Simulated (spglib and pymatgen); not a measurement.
## Ba$_{4}$ScReWO$_{12}$ in R3m

Space group R3m, hexagonal axes (No. 160); a = b = 5.8465 Å, c = 28.3344 Å, α = β = 90.00°, γ = 120.00°

```csv
atom,site,symmetry,x,y,z
Ba,3a,3m,0.0000,0.0000,0.7081
Ba,3a,3m,0.0000,0.0000,0.2893
Ba,3a,3m,0.0000,0.0000,0.8690
Ba,3a,3m,0.0000,0.0000,0.1347
Sc,3a,3m,0.0000,0.0000,0.9984
Re,3a,3m,0.0000,0.0000,0.4196
W,3a,3m,0.0000,0.0000,0.5794
O,9b,.m,0.1736,0.3471,0.2120
O,9b,.m,0.0235,0.5117,0.1202
O,9b,.m,0.1763,0.3526,0.0438
O,9b,.m,0.0123,0.5061,0.2911
```

Question: Decompose the zone-centre vibrations into irreducible representations and say which are IR or Raman active.

Answer: Point group 3m, 19 atoms in the primitive cell, 57 modes. Γ = 15A1 + 4A2 + 19E. Acoustic: A1 + E. IR active: 14A1 + 18E. Raman active: 14A1 + 18E. Silent: 4A2. (Labels as in phonopy's character tables, standard setting.)

The structure is the DFT-relaxed one (GGA, GGA+U or r2SCAN) of Materials Project entry mp-1228167. Worked out with spglib and pymatgen to 0.01 Å.
